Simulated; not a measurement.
Worked example: self-consistent single point of Sr₂LaSbO₆ (Fm-3m, 10 atoms in the cell) in the unnamed code.

Method: HSE06, default PAW files made with PBE (plane waves; the unnamed code).

```xyz
10
Lattice="0.0000 4.3208 4.3208 4.3208 0.0000 4.3208 4.3208 4.3208 0.0000" Properties=species:S:1:pos:R:3 pbc="T T T"
Sr     2.1604     2.1604     2.1604
Sr     6.4811     6.4811     6.4811
La     4.3208     4.3208     4.3208
Sb     0.0000     0.0000     0.0000
O      1.9985     4.3208     4.3208
O      6.6430     4.3208     4.3208
O      4.3208     1.9985     4.3208
O      4.3208     6.6430     4.3208
O      4.3208     4.3208     1.9985
O      4.3208     4.3208     6.6430
```

Reference input (self-consistent single point, DFT, HSE06, plane waves, default PAW files made with PBE): basis.ecutwfc = 420 eV; kpoints.mp_grid.grid = 3 3 3; hamiltonian.xc = hse06; hamiltonian.pseudopotentials = {kind: paw} (the program's default PAW files); scf.occupations.method = fixed. This run's input differs from it in these lines:

Input for the unnamed code:
```diff
@@ -18,3 +18,3 @@
 basis:
-  ecutwfc: 420.0 eV
+  ecutwfc: 380.0 eV
 kpoints:
```

Log, with long lists cut:

```
   [... inner SCF lines left out ...]
SCF 1 stopped early in 3 iterations: F = -23237.564246 eV  dr2 = 1.83e-4
Functional: x = pbe(κ = 0.804, μ = 0.2195149727645171) + 0.25 (exact − pbe) at short range (hse, ω = 0.20786987370883472 Å⁻¹), c = pbe(β = 0.06672455060314922); HSE06 as pw.x's `hse` composes it (authors' and Libxc's form: `xc: wpbeh`)
Exchange kernel: α = 0.2500, screened, ω = 0.2079 Å⁻¹, Wigner–Seitz truncation, v(0) = 1040.1714 eV·Å³, q-mesh 3×3×3, nearest image of the exchange supercell L = 18.33 Å, pair-density grid 24×24×24, without the augmentation charges, whose exchange [...]
   [... lines left out ...]
hybrid outer 2: dexx = +4.012e-6 eV, tail = 6.36e-8 eV, Δε = 4.01e-3 eV (about 1.03e-4 eV left of the loop's levels), ΔF = 2.51e-2 eV/Å (tail 3.83e-3)
Exchange kernel: α = 0.2500, screened, ω = 0.2079 Å⁻¹, Wigner–Seitz truncation, v(0) = 1040.1714 eV·Å³, q-mesh 3×3×3, nearest image of the exchange supercell L = 18.33 Å, pair-density grid 24×24×24, without the augmentation charges, whose exchange [...]
SCF 4 converged in 2 iterations: F = -23250.256436 eV  dr2 = 3.66e-10
hybrid outer 3: dexx = +1.622e-9 eV, tail = 7.96e-10 eV, Δε = 5.08e-5 eV (about 7.34e-6 eV left of the loop's levels), ΔF = 7.10e-5 eV/Å (tail 3.33e-4)
the search or the solves at the SCF's close seem to have found levels that the self-consistency loop had missed (the run counts 2) …
hybrid SCF converged: 3 outer / 14 inner (+3 warm-up), last move |dexx| = 1.62e-9 eV, tail = 7.96e-10 eV
Stability not checked (fock_operator)
Free energy (F): -23250.256436 eV
Frozen-core exchange: fock
Internal energy: -23250.256436 eV  (E = F + TS)
E sigma→0 (E₀):  -23250.256436 eV
Fermi energy:    7.023007 eV
--- Forces (eV/Å), atoms counted from 1 ---
   [... lines left out ...]
  atom  10  O      0.00000000     0.00000000     0.50177075
--- Stress (GPa, compression-positive) ---
       -4.372058      -0.000000      -0.000000
        0.000000      -4.372058       0.000000
       -0.000000      -0.000000      -4.372058
  P = ⅓ Tr σ = -4.3721 GPa (-43.721 kbar)
  The stress holds the Pulay correction. Without it, at fixed plane waves, as pw.x and ABINIT print it: P = -5.9255 GPa
```

The run converged, with 17 iterations in all over 4 SCF loops. Against the reference run the free energy rises by 12.8 meV/atom, the pressure hardly changes (-4.36 to -4.37 GPa), the largest force moves little (0.504 to 0.502 eV/Å) and the gap on the mesh moves little (4.886 to 4.885 eV).

The starting cell comes from a database of computed structures (which also holds hypothetical and non-ambient phases and stackings), without a prior relaxation at this level. Spin-orbit coupling is off. The unnamed code's pressure includes its estimate of the finite-basis (Pulay) stress. Without the estimate this run gives -5.93 GPa. The cutoff lies below the one recommended for these files.

Cost on one core of a shared machine: roughly 2 min.
